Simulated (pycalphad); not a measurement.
# Phase fractions of Al-2.35Mg-0.36Cu (at.%)

All values are pycalphad results on the COST 507 light-alloy database (1999) (1 atm), not direct measurements. The database dates from 1999; later assessments differ in places, in temperatures and in the compounds included. Phase fractions are per mole of atoms. Kinetics are ignored, which matters at the lower temperatures.

| T (K) | liquid | fcc | SPHASE | TAU |
|---|---|---|---|---|
| 925 | 1.000 | - | - | - |
| 875 | - | 1.000 | - | - |
| 650 | - | 0.999 | 0.001 | - |
| 600 | - | 0.991 | 0.009 | - |
| 550 | - | 0.988 | 0.012 | - |
| 500 | - | 0.980 | 0.010 | 0.010 |
| 450 | - | 0.966 | - | 0.034 |
| 400 | - | 0.960 | - | 0.040 |
| 350 | - | 0.954 | - | 0.046 |

Database names, with the compositions (at.%) that they take in these runs: SPHASE: Al 50 Mg 25 Cu 25; TAU: Al 50-53 Mg 39 Cu 8-10.
